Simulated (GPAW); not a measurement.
# 1T-GeClI monolayer: work function by functional and basis, part 2 of 2

Aim: the work function of both faces of 1T-GeClI monolayer, and its spread over functionals and bases. Where a layer proves gapped, the work function hangs on where the smearing puts the Fermi level, and the band edges take its place.

GPAW 26.7.0; GPAW, PAW setups; layer in a repeated cell with vacuum, relaxation of atoms and in-plane cell (the session's first sound run).

So far, upper work function (eV): step 3 (the slab's potential, PBE, GPAW) 5.32; step 5 (OptPBE vdW: xc = "optPBE-vdW", GPAW, PAW setups, GPAW) 5.47; step 6 (self-consistent run: xc = "revPBE") 5.16; step 7 (self-consistent run: xc = "RPBE") 5.16; step 8 (self-consistent run: xc = "vdW-DF2", GPAW, PAW setups, GPAW) 6.11.

## (9) Real-space grid: mode = "fd" (continued)

The electrostatic potential energy of an electron (without an applied field's), less the Fermi level, planar mean by z:

| z (Å) | electrostatic potential energy of an electron (without an applied field's), less the Fermi level, planar mean (eV) |
| --- | --- |
| 0.0 | 5.00 |
| 0.5 | 4.65 |
| 1.0 | 4.65 |
| 1.5 | 4.65 |
| 2.0 | 4.65 |
| 2.5 | 4.65 |
| 3.0 | 4.65 |
| 3.5 | 4.65 |
| 4.0 | 4.65 |
| 4.5 | 4.65 |
| 5.0 | 4.65 |
| 5.5 | 4.62 |
| 6.0 | 4.51 |
| 6.5 | 4.02 |
| 7.0 | 1.90 |
| 7.5 | -5.74 |
| 8.0 | -15.0 |
| 8.5 | -6.73 |
| 9.0 | -1.62 |
| 9.5 | -6.31 |
| 10.0 | -8.94 |
| 10.5 | -3.34 |
| 11.0 | -8.68 |
| 11.5 | -4.18 |
| 12.0 | 3.30 |
| 12.5 | 4.96 |
| 13.0 | 5.27 |
| 13.5 | 5.33 |
| 14.0 | 5.34 |
| 14.5 | 5.34 |
| 15.0 | 5.34 |
| 15.5 | 5.34 |
| 16.0 | 5.34 |
| 16.5 | 5.34 |
| 17.0 | 5.34 |
| 17.5 | 5.34 |
| 18.0 | 5.34 |
| 18.5 | 5.34 |
| 19.0 | 5.34 |

The highest filled level lies 1.58 eV under the Fermi level, so the ionisation energy from the upper face is 5.341 + 1.58 = 6.919 eV, against 6.920 eV in the base run.

## (10) Atomic orbitals: mode = "lcao"

Atom-centred orbitals end a few angstrom from the surface, which tests how much the density's tail matters.

Contents of run.py:

```python
import json
import numpy as np
from ase import Atoms
from gpaw import GPAW

slab = Atoms(
    ['I', 'Ge', 'Cl'],
    positions=[
        [2.06129, 1.19009, 8.00000],
        [0.00000, -0.00000, 9.83776],
        [0.00000, 2.38016, 11.17703]],
    cell=[[4.12257, 0.0, 0.0], [-2.06129, 3.57025, 0.0], [0.0, 0.0, 19.177]],
    pbc=[True, True, False])

slab.calc = GPAW(mode='lcao', basis='dzp', h=0.18, xc='PBE', kpts={'size': (9, 9, 1), 'gamma': True},
                 occupations={'name': 'fermi-dirac', 'width': 0.05}, nbands='120%',
                 convergence={'density': 1e-05}, maxiter=200,
                 poissonsolver={'dipolelayer': 'xy'},
                 symmetry={'tolerance': 1e-3}, txt='slab.txt')
result = {}
energy = slab.get_potential_energy()
fermi = slab.calc.get_fermi_level()
v = slab.calc.get_electrostatic_potential().mean((0, 1)) - fermi
n = slab.calc.get_pseudo_density().mean((0, 1))
L = slab.cell[2, 2]
z = np.arange(len(v)) * L / len(v)
low, high = slab.positions[:, 2].min(), slab.positions[:, 2].max()
below, above = np.interp([low - 5.8, high + 5.8], z, v)
slopes = [np.interp(x, z, np.gradient(v, z)) for x in (low - 5.8, high + 5.8)]
eps = np.array([[slab.calc.get_eigenvalues(k, s) for k in range(len(slab.calc.get_ibz_k_points()))]
                for s in range(slab.calc.get_number_of_spins())]) - fermi
top, bottom = eps[eps < 0].max(), eps[eps > 0].min()
dipole = slab.get_dipole_moment()[2]
print(f'energy {energy:.4f} eV, Fermi level {fermi:.4f} eV, dipole {dipole:.5f} e A')
print(f'potential 5.8 A off the faces, from the Fermi level: lower {below:.4f} eV, upper {above:.4f} eV')
print(f'slope of the potential there: lower {slopes[0]:.5f}, upper {slopes[1]:.5f} eV/A')
print(f'nearest levels on the mesh: {top:.4f} and {bottom:.4f} eV')
print('magnetic moment', round(slab.get_magnetic_moment(), 3))
result.update(energy=energy, fermi=fermi, dipole=dipole, below=below, above=above, slopes=slopes, edges=[top, bottom],
              z=z.tolist(), v=v.tolist(), n=n.tolist(), positions=slab.positions.tolist(),
              forces=slab.get_forces(apply_constraint=False).tolist(), moments=slab.get_magnetic_moments().tolist())
json.dump(result, open('result.json', 'w'))
```

Launch:

```console
$ OMP_NUM_THREADS=1 OPENBLAS_NUM_THREADS=1 python run.py
```

The job ended after 15 s (1 thread of Arm Neoverse V2, shared host; peak memory 0.28 GiB).

Numbers from this step:

```
dipole along the normal                    : -0.05625 e·Å
levels nearest the Fermi level on the mesh : -1.664, 0.9827 eV from the Fermi level
upper work function                        : 5.060 eV
lower work function                        : 4.369 eV
upper ionisation energy                    : 6.724 eV
```

The highest filled level lies 1.66 eV under the Fermi level, so the ionisation energy from the upper face is 5.060 + 1.66 = 6.724 eV, against 6.920 eV in the base run.

## (11) The ladder

Times are for 1 thread of Arm Neoverse V2, shared host. The series side by side:

```
no.         run  upper ionisation energy (eV)  time  memory (GiB)
  1          pw                         6.920  15 s          0.22
  2         LDA                         7.161  15 s          0.22
  3  optPBE vdW                         7.132  25 s          0.41
  4      revPBE                         6.824  16 s          0.23
  5        RPBE                         6.828  17 s          0.23
  6     vdW DF2                         7.335  26 s          0.42
  7          fd                         6.919  57 s          0.45
  8        lcao                         6.724  15 s          0.28
```

## (12) Side by side

Results and costs are gathered.

This step: comparison of work functions, dipole and cost (GPAW 26.7.0).

Ladder, by row:

| step | code | work function, upper (eV) | work function, lower (eV) | dipole (e Å) | wall time (s) | peak memory (GiB) | threads |
| --- | --- | --- | --- | --- | --- | --- | --- |
| pw | GPAW | 5.318 | 4.63 | -0.05523 | 15.49 | 0.22 | 1 |
| LDA | GPAW | 5.643 | 4.966 | -0.05434 | 14.69 | 0.22 | 1 |
| optPBE-vdW | GPAW | 5.47 | 4.79 | -0.05458 | 24.61 | 0.41 | 1 |
| revPBE | GPAW | 5.164 | 4.479 | -0.05502 | 16.16 | 0.23 | 1 |
| RPBE | GPAW | 5.165 | 4.475 | -0.05538 | 16.97 | 0.23 | 1 |
| vdW-DF2 | GPAW | 6.114 | 5.415 | -0.05622 | 25.87 | 0.42 | 1 |
| fd | GPAW | 5.341 | 4.653 | -0.05592 | 56.98 | 0.45 | 1 |
| lcao | GPAW | 5.06 | 4.369 | -0.05625 | 15.21 | 0.28 | 1 |

## (13) What came out

```json
{
 "work function, upper and lower face (Fermi level placed in the gap by the smearing)": "5.318 and 4.630 eV",
 "ionisation energy from the upper face (highest filled level on the mesh)": "6.92 eV",
 "electron affinity from the upper face (lowest empty Kohn-Sham level on the mesh)": "4.32 eV",
 "dipole along the normal": "-0.0552 e Å"
}
```

With plane waves and PBE the ionisation energy from the upper face is 6.92 eV and the Kohn-Sham electron affinity 4.32 eV. The two faces differ by 0.69 eV, the step that the slab's dipole makes (e p/(ε0 A) gives 0.68 eV), so the dipole layer is needed. The levels nearest the Fermi level on the mesh lie 2.60 eV apart, so the slab is gapped there: the smearing puts the Fermi level inside the gap, and from either face the ionisation energy is the work function plus 1.6 eV. Both are Kohn-Sham levels on the mesh, and semilocal gaps are too small, so the affinity tends to come out too large and the ionisation energy too small. Work functions of a gapped slab move with the place of the Fermi level in the gap; over the runs without a planted fault the highest filled level on the mesh lies 6.72 (lcao) to 7.33 eV (vdW-DF2) under the upper vacuum level. The starting lattice was a guess from atomic radii; the relaxation moved it by 12 %. With elements this heavy, spin-orbit coupling can move band edges by tenths of an eV. The relaxation of atoms and cell ran in a fully periodic cell without the dipole layer, so the atoms of this polar layer felt a small spurious field. The layer's cell and atoms come from the relaxation; spin-orbit coupling and temperature are left out.

[Logs are printed without paths, hosts, clocks, repeated set-up lines and the standing remarks that a program may print on its own settings, such as how far it seeks lower states.]

[Hosts, paths, dates, database ids (printed as entryN), source tags and the programs' standing remarks are cut or masked in the printed files.]
